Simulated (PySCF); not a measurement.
Gas-phase reaction: 4 SiHCl₂ + 2 HCl ⇌ 3 SiHCl₃ + SiH₃Cl

Energies from PySCF (xtb for GFN2), thermal terms from the rigid-rotor harmonic-oscillator model, ideal gas at 1 bar. † marks an energy on the PBE0/def2-TZVP geometry and frequencies; other levels use their own. CCSD(T) freezes the core. Open shells (unrestricted): SiHCl₂ (multiplicity 2); the rest are closed-shell singlets. GFN2 has no spin-polarisation term. SiHCl₂: computed as isolated molecules; such fragments, hydroxides, amides, oligomers or adducts are transient or little studied in the gas. CCSD(T) isn't extrapolated to the basis-set limit; its ΔH°(298 K) is -800.0 kJ in def2-SVP and -820.4 kJ in def2-TZVPP. The harmonic model lacks anharmonicity and excited electronic states, which grow with temperature; levels with a mode under 35 cm⁻¹ are left out.

ΔH° and ΔS° at 298 K: CCSD(T)/def2-SVP† -800 kJ, -366 J/K; GFN2-xTB -864 kJ, -356 J/K; M06-2X/def2-TZVP† -806 kJ, -366 J/K.

### Question
With the heat capacities included, give log10 K (1 bar) at 500, 800, 1200, 1400, 2000 K from CCSD(T)/def2-SVP†, GFN2-xTB, M06-2X/def2-TZVP†.

### Answer
```json
[
 {"T (K)": "500", "CCSD(T)/def2-SVP†": "64.4", "GFN2-xTB": "71.7", "M06-2X/def2-TZVP†": "65.1"},
 {"T (K)": "800", "CCSD(T)/def2-SVP†": "33.1", "GFN2-xTB": "37.9", "M06-2X/def2-TZVP†": "33.5"},
 {"T (K)": "1200", "CCSD(T)/def2-SVP†": "15.9", "GFN2-xTB": "19.3", "M06-2X/def2-TZVP†": "16.1"},
 {"T (K)": "1400", "CCSD(T)/def2-SVP†": "11.0", "GFN2-xTB": "14.0", "M06-2X/def2-TZVP†": "11.2"},
 {"T (K)": "2000", "CCSD(T)/def2-SVP†": "2.3", "GFN2-xTB": "4.6", "M06-2X/def2-TZVP†": "2.4"}
]
```
